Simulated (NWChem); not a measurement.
```tsv
	SMILES	formula	geometry optimised at
A	FB(C(F)(F)F)O	CHBF4O	PBE-D3(BJ)/def2-SVP
B	O([SiH2]C)C=O	C2H6O2Si	B3LYP/6-31G* (spherical d)
C	[SiH2](N)NC	CH8N2Si	PBE-D3(BJ)/def2-SVP
D	C[SiH](O)O	CH6O2Si	PBE0/def2-SVP
```

Task: Rank by dipole moment, lowest first, as NWChem gives it at PBE0/6-31+G*. Flexible species stand in one conformer each, which need not be the lowest.

Result: C (0.73 D), A (1.75 D), D (2.20 D), B (2.56 D)
